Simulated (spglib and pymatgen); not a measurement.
BaNdMnCoO$_{5}$: tetragonal, a = 3.9800 Å, b = 3.9800 Å, c = 7.8882 Å, α = 90.00°, β = 90.00°, γ = 90.00°.

Task: Compute d for (213) and (-2 3 3) and their interplanar angle.

Result: d(213) = 1.474 Å, d(-2 3 3) = 1.018 Å, angle between normals 83.0°; both lie in the zone [-3 -6 4].

Task: Give the spacings of the planes (203) and (131) and the angle between them.

Result: d(203) = 1.587 Å, d(131) = 1.243 Å, angle between normals 69.9°; both lie in the zone [-9 1 6].

Task: Compute d for (112) and (113) and their interplanar angle.

Result: d(112) = 2.291 Å, d(113) = 1.921 Å, angle between normals 11.4°; both lie in the zone [1 -1 0].

The structure is the DFT-relaxed one (GGA, GGA+U or r2SCAN) of Materials Project entry mp-1227840. Analysis: spglib and pymatgen, 0.01 Å.
